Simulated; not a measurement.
**Sensitivity of the G0W0 gap of Ge2As4W (monolayer)**

Aim: change settings of a G0W0 run on Ge2As4W (monolayer) and see what moves.

Main program and level: unnamed code; G0W0 on LDA, plane waves, PAW; PAW set soft_1.

## Step 1: Starting point

The cell holds 7 atoms: 1 W, 4 As and 2 Ge. Cell: a = 3.610 Å, b = 3.610 Å, c = 43.200 Å, α = 90.0°, β = 90.0°, γ = 120.0°. Vacuum lies along c.

Coordinates:

```cif
data_structure
_symmetry_space_group_name_H-M 'P 1'
_symmetry_Int_Tables_number 1
_cell_length_a 3.6099
_cell_length_b 3.6099
_cell_length_c 43.2000
_cell_angle_alpha 90.000
_cell_angle_beta 90.000
_cell_angle_gamma 120.000
_cell_volume 487.53
loop_
_atom_site_label
_atom_site_type_symbol
_atom_site_fract_x
_atom_site_fract_y
_atom_site_fract_z
_atom_site_occupancy
W1 W 0.00000 0.00000 0.50000 1
As2 As 0.33333 0.66667 0.53357 1
As3 As 0.33333 0.66667 0.46643 1
Ge4 Ge 0.33333 0.66667 0.58893 1
Ge5 Ge 0.33333 0.66667 0.41107 1
As6 As 0.66667 0.33333 0.61577 1
As7 As 0.66667 0.33333 0.38423 1
```

The structure was relaxed with LDA. The runs that relaxed it are not among those shown. Spin-orbit coupling is left out unless a step names it. The Coulomb interaction is cut off across the vacuum.

## Step 2: The base run: 6×6×1 mesh, 269 empty bands, screening to 39 eV, PAW set soft_1 files

G0W0 replaces the xc potential by the self-energy, built once from these orbitals. Only a window of levels is corrected, while the sums run over the empty bands that the input names. This step takes PAW set soft_1 files.

Contents of input.yaml:

```yaml
crystal:
  lattice:
    - [3.6098771035, 0.0, 0.0]
    - [-1.8049385518, 3.1262452762, 0.0]
    - [0.0, 0.0, 43.2]
  atoms:
    - { symbol: W, position: [0.0, 0.0, 0.5] }
    - { symbol: As, position: [0.3333333333, 0.6666666667, 0.5335697027] }
    - { symbol: As, position: [0.3333333333, 0.6666666667, 0.4664302973] }
    - { symbol: Ge, position: [0.3333333333, 0.6666666667, 0.5889312921] }
    - { symbol: Ge, position: [0.3333333333, 0.6666666667, 0.4110687079] }
    - { symbol: As, position: [0.6666666667, 0.3333333333, 0.6157689906] }
    - { symbol: As, position: [0.6666666667, 0.3333333333, 0.3842310094] }
  periodic: [true, true, false]
kpoints:
  mp_grid: { grid: [6, 6, 1] }
hamiltonian:
  xc: lda
  pseudopotentials: { kind: paw, paw: { folder: soft_1 }, xc_functional: pbe }
scf:
  occupations: { method: fixed }
gw:
  n_empty_bands: 269
  ecut_chi: 39.0
  qp_bands: [v2, c2]
  qp_kpoints: band_edges
  screening: { model: contour_deformation }
```

Command:

```bash
$ dft run input.yaml --threads 8 --pin off --max-ram 17510MiB --backend cpu --events-out ev --progress --plain --runs-dir out
```

Numbers of over 12 decimals in the logs are rounded to 6 here.

The log of the run:

```text
Engine: dft, aarch64-unknown-linux-gnu
Pseudopotentials: kind: paw
Pseudopotential: W, paw, valence charge 14, recommended cutoff 420 eV (normal), soft_1/W.paw
Pseudopotential: As, paw, valence charge 15, recommended cutoff 420 eV (normal), soft_1/As.paw
Pseudopotential: Ge, paw, valence charge 14, recommended cutoff 420 eV (normal), soft_1/Ge.paw
Functional definition: SPW92
  exchange = slater_x
  correlation = pw_c
Crystal: 7 atoms, lattice volume = 487.528 Å³
Basis set: ecut = 420 eV, 9409 PW (Γ)
Bands: 62, of which v1, the nominal top of the filled ones, is band 51 counted from 1 (50 counted from 0)
Symmetry: 12 space group operations
Space group: P-6m2 (ITA 187), of the structure as read, at distance tolerance 7.9e-5 Å
k-points: 7 of 36 (time reversal used)
Non-local potential: W, projectors of the file, l = 0: 3, l = 1: 2, l = 2: 2, l = 3: 1
Non-local potential: As, projectors of the file, l = 0: 2, l = 1: 2, l = 2: 3, l = 3: 1
Non-local potential: Ge, projectors of the file, l = 0: 2, l = 1: 2, l = 2: 3, l = 3: 1
PAW form: soft (Blöchl's): semilocal exchange-correlation on the pseudo side does not see the compensation charge
PAW frozen core: W, regenerated for the run's functional, and the local potential with it (the file was generated under x = pbe(κ = 0.804, μ = 0.219515), c = pbe(β = 0.066725))
PAW frozen core: As, regenerated for the run's functional, and the local potential with it (the file was generated under x = pbe(κ = 0.804, μ = 0.219515), c = pbe(β = 0.066725))
PAW frozen core: Ge, regenerated for the run's functional, and the local potential with it (the file was generated under x = pbe(κ = 0.804, μ = 0.219515), c = pbe(β = 0.066725))
PAW one-centre angular grid: W, 590 points (default); XC on 64 Gauss nodes
PAW one-centre angular grid: As, 590 points (default); XC on 64 Gauss nodes
PAW one-centre angular grid: Ge, 590 points (default); XC on 64 Gauss nodes
Initial density: superposition of atomic densities (neutral atoms: chi_scale 0, normalization atom)
Initial wavefunctions: pseudopotential atomic-orbital guess
Functional: x = slater, c = lda
SCF iter   1: F=—  HF=-37657.103318 eV  |F-HF|=—  |Δ(HF+E_count)|=         —  Δρ=2.00e-2  dr2=3.24e0  ethr=3.10e-3  ⟨swp⟩=6.9  Hψ=1642  notcnv=0  defer=56
preconditioner: auto → Resta (q_TF=auto, 2.102 Å⁻¹)  ε∞=2.2  [insulator: Δε(μ)=0.186 eV  Ē_g=9.045 eV  n_scr=82 (ndim 8)  ℏωp=9.8 eV  f_vac=0.682  ε∞_Penn≈2.2  vacuum switching on, ρ_ref=5.9e-3 e/Å³]
SCF iter   2: F=—  HF=-37656.673714 eV  |F-HF|=—  |Δ(HF+E_count)|=   4.30e-1  Δρ=1.23e-2  dr2=3.35e0  ethr=3.10e-3  ⟨swp⟩=3.1  Hψ=707  notcnv=0  defer=62
SCF iter   3: F=—  HF=-37656.629938 eV  |F-HF|=—  |Δ(HF+E_count)|=   4.38e-2  Δρ=9.11e-3  dr2=3.15e0  ethr=3.10e-3  ⟨swp⟩=3.6  Hψ=685  notcnv=0  defer=58
[...]
k-point 6: bands = [... 47 lower, -7.0254, -6.9430, -6.8959, -5.0552, -4.6087, -4.2496, -3.1328, -2.6966, ... 7 higher]
  ° read free of the cell's end (the report's vacuum.weakly_bound_levels)
--- G₀W₀: contour deformation, 8 samples at zero and on the imaginary axis and 1 off it, 36 q-points, 269 empty bands' worth ---
  eigenvalues of the whole cell's RPA ε∞ on this k-mesh (on a slab, of 1 + 4πα/V) = 1.2754, 11.9534, 11.9534; static W/v taken at q = 0 is 0.227816
  gw.qp_kpoints: band_edges: 5 of 7 stored k-points solved, in 1 pass; an edge of the gap read off the rows below is read off those points alone
    valence top: of the k-points left out ik 4 came nearest to being solved in a further pass, in band 51 (counted from 1, as in the quasiparticle table): it holds the edge there only if its correction is more favourable than any solved in that band by at least 0.746 eV; those differ by 0.220 eV
    conduction bottom: of the k-points left out ik 2 came nearest to being solved in a further pass, in band 52 (counted from 1, as in the quasiparticle table): it holds the edge there only if its correction is more favourable than any solved in that band by at least 0.528 eV; those differ by 0.356 eV
  `?` marks the rows in doubt; gw_qp.tsv's column doubts and the gw_qp event give each row's grounds
    ik  band        ε_KS         Σx   Σc(E_QP)       V_xc       Z   E_QP_lin       E_QP  E_QP is
     0    50     -5.3504   -16.8468     1.3917   -15.7891  0.6830    -5.0301    -5.0166  root
     0    51     -5.1964   -16.7568     0.9583   -16.2340  0.6716    -4.7804    -4.7609  root
     0    52     -3.0024   -11.2083    -3.5167   -15.9790  0.6888    -1.9407    -1.7484  root ?
     0    53     -2.9898   -10.7301    -3.5543   -15.5386  0.6918    -1.9312    -1.7357  root ?
     1    50     -5.9913   -16.8345     1.5709   -15.5619  0.6771    -5.7043    -5.6930  root
     1    51     -5.3791   -17.5365     1.0905   -16.9086  0.6657    -4.9385    -4.9165  root
     1    52     -3.0816   -10.2838    -3.3099   -14.4917  0.6785    -2.4217    -2.1836  root ?
     1    53     -2.9168   -10.6013    -3.4835   -15.0284  0.6822    -2.1870    -1.9733  root ?
     3    50     -6.0553   -16.5957     1.1902   -15.7835  0.6543    -5.6949    -5.6773  root
     3    51     -5.9392   -17.7299     1.7258   -16.4171  0.6751    -5.5452    -5.5262  root
     3    52     -4.0829   -10.2925    -2.9686   -14.2015  0.6896    -3.3752    -3.1425  root ?
     3    53     -3.7827   -11.0330    -3.2681   -15.2996  0.6709    -3.0063    -2.7842  root ?
     5    50     -6.4810   -15.9576     1.8295   -14.3465  0.6711    -6.2681    -6.2625  root
     5    51     -5.6582   -18.0082     0.9062   -17.6370  0.6589    -5.1514    -5.1232  root
     5    52     -4.2352   -13.3951    -2.8720   -17.2721  0.6739    -3.4354    -3.2302  root ?
     5    53     -3.6072   -14.1615    -3.7131   -18.9349  0.6253    -2.7936    -2.5469  root ?
     6    50     -6.8959   -15.4535     1.9243   -13.6386  0.6586    -6.7886    -6.7865  root
     6    51     -5.0552   -18.4434     0.3293   -18.7473  0.6669    -4.4545    -4.4219  root
     6    52     -4.6087   -14.9503    -2.7252   -18.6558  0.6622    -3.8276    -3.6284  root ?
     6    53     -4.2496   -12.3610    -3.1171   -16.5187  0.6830    -3.4003    -3.2091  root ?
[key lines of the parts left out:]
SCF converged after 11 iterations
Free energy (F): -37656.297058 eV
Fermi energy:    -5.055220 eV
```

Run time: 2.1 min. Hardware: 8 threads of Arm Neoverse V2, shared host; peak memory 6.3 GiB.

Numbers from this step:

```
bands summed                                 : 320
plane waves in the screening matrix          : 253
q-points in the mesh                         : 36
G0W0 gap on the mesh                         : 0.7936 eV
k of the valence top                         : 0.3333, 0.3333, 0
k of the conduction bottom                   : 0.3333, 0.3333, 0
starting gap on the mesh                     : 0.4466 eV
Z at the valence top                         : 0.6669
Z at the conduction bottom                   : 0.6622
least direct G0W0 gap on the computed points : 0.7936 eV
```

The gap on the mesh goes from 0.45 eV to 0.79 eV, a correction of +0.35 eV. The program marks an edge row as in doubt. Between the two edge states, bare exchange in place of the xc potential would open the gap by 3.40 eV, and correlation takes back 3.05 eV.

## Step 3: Variant: frequency model

input.yaml: that of step 2 with these lines changed.

```diff
@@ -26,2 +26,2 @@
   qp_kpoints: band_edges
-  screening: { model: contour_deformation }
+  screening: { model: godby_needs }
```

The log of the run:

```text
[...]
Crystal: 7 atoms, lattice volume = 487.528 Å³
Basis set: ecut = 420 eV, 9409 PW (Γ)
Bands: 62, of which v1, the nominal top of the filled ones, is band 51 counted from 1 (50 counted from 0)
Symmetry: 12 space group operations
[...]
k-points: 7 of 36 (time reversal used)
[...]
SCF iter   1: F=—  HF=-37657.103318 eV  |F-HF|=—  |Δ(HF+E_count)|=         —  Δρ=2.00e-2  dr2=3.24e0  ethr=3.10e-3  ⟨swp⟩=6.9  Hψ=1642  notcnv=0  defer=56
[...]
SCF iter  11: F=-37656.297058 eV  HF=-37656.297058 eV  |F-HF|=1.53e-8  |Δ(HF+E_count)|=   1.24e-8  Δρ=8.68e-7  dr2=8.88e-9  ethr=7.44e-11  ⟨swp⟩=2.0  Hψ=1287  notcnv=0
SCF 1 converged in 11 iterations: F = -37656.297058 eV  dr2 = 8.88e-9
[...]
NSCF: frozen V_eff on 7 k-points
G₀W₀ screening: q 1/7
[... further progress lines ...]
SCF converged after 11 iterations
[...]
Free energy (F): -37656.297058 eV
[...]
Internal energy: -37656.297058 eV  (E = F + TS)
E sigma→0 (E₀):  -37656.297058 eV
Fermi energy:    -5.055220 eV
[...]
--- Band table (eV; the first three rows and the last of 7) ---
  k-point 0: bands = [... 47 lower, -5.3763, -5.3504, -5.3504, -5.1964, -3.0024, -2.9898, -2.1026, -2.1026, ... 7 higher]
  k-point 1: bands = [... 47 lower, -6.0522, -5.9960, -5.9913, -5.3791, -3.0816, -2.9168, -2.4054, -2.1403, ... 7 higher]
  k-point 2: bands = [... 47 lower, -6.8415, -6.4721, -6.3300, -5.9636, -3.9985, -3.4769, -3.2604, -2.9549, ... 7 higher]
  k-point 6: bands = [... 47 lower, -7.0254, -6.9430, -6.8959, -5.0552, -4.6087, -4.2496, -3.1328, -2.6966, ... 7 higher]
  ° read free of the cell's end (the report's vacuum.weakly_bound_levels)
--- G₀W₀: ω_p = 32.1067 eV, 36 q-points, 269 empty bands' worth ---
[...]
GN-PPA: 1188694/2588905 pairs with Re ω̃² < 0 across q-mesh
[...]
0    50     -5.3504   -16.8468     1.4148   -15.7891  0.7806    -4.9944    -4.9934  root
     0    51     -5.1964   -16.7568     0.9647   -16.2340  0.7793    -4.7556    -4.7545  root
     0    52     -3.0024   -11.2083    -3.5946   -15.9790  0.7891    -1.8132    -1.8263  root
     0    53     -2.9898   -10.7301    -3.6454   -15.5386  0.7906    -1.8136    -1.8268  root
     1    50     -5.9913   -16.8345     1.5840   -15.5619  0.7773    -5.6807    -5.6799  root
     1    51     -5.3791   -17.5365     1.0945   -16.9086  0.7762    -4.9138    -4.9125  root
     1    52     -3.0816   -10.2838    -3.4704   -14.4917  0.7883    -2.3396    -2.3441  root
     1    53     -2.9168   -10.6013    -3.6310   -15.0284  0.7870    -2.1152    -2.1208  root
[...]
6    50     -6.8959   -15.4535     1.8815   -13.6386  0.7683    -6.8293    -6.8293  root
     6    51     -5.0552   -18.4434     0.3549   -18.7473  0.7736    -4.3983    -4.3964  root
     6    52     -4.6087   -14.9503    -2.8314   -18.6558  0.7737    -3.7302    -3.7345  root
     6    53     -4.2496   -12.3610    -3.2228   -16.5187  0.7825    -3.3080    -3.3147  root
```

Elapsed: 1.8 min, on 8 threads; peak memory 6.2 GiB; 14 min of CPU time.

The G0W0 gap on the mesh is 0.662 eV.

Against the base:

| setting | base | variant |
| --- | --- | --- |
| frequency model | contour deformation | plasmon pole |

| quantity | variant | base |
| --- | --- | --- |
| starting gap on the mesh | 0.447 | 0.447 |
| G0W0 gap on the mesh | 0.662 | 0.794 |
| least direct G0W0 gap on the computed points | 0.662 | 0.794 |
| Z at the valence top | 0.774 | 0.667 |
| Z at the conduction bottom | 0.774 | 0.662 |

## Step 4: Summary of results

* base: 0.79 eV, 2.1 min
* frequency model: 0.66 eV, 1.8 min

**Reading.** Frequency model: the gap moves by −0.13 eV. All runs here use a coarse mesh and modest cutoffs; they test settings and are not final values. Mesh or cutoff lie under what a gap needs, so these runs test behaviour and cost; their gaps are not to be quoted. The mesh in the plane is coarse for a sheet; gap and any exciton binding can still move on denser ones. The many-body steps are scalar-relativistic: spin-orbit coupling is not in them. The program marks a band-edge row as in doubt, so the gap is less sure than its digits.

[Paths, hosts, dates, memory and timing lines, banners, echoed tables and standing remarks are left out of the program output.]

[Logs are printed without paths, hosts, clocks, repeated set-up lines and the standing remarks that a program may print on its own settings, such as how far it seeks lower states.]

[Runs of the session that timed out or met a known fault of the program may be left out.]

[Cells called generated may have been cut or substituted from an entry of the Crystallography Open Database or the Materials Project.]

[Hosts, paths, dates, database ids (printed as entryN), source tags and the programs' standing remarks are cut or masked in the printed files.]
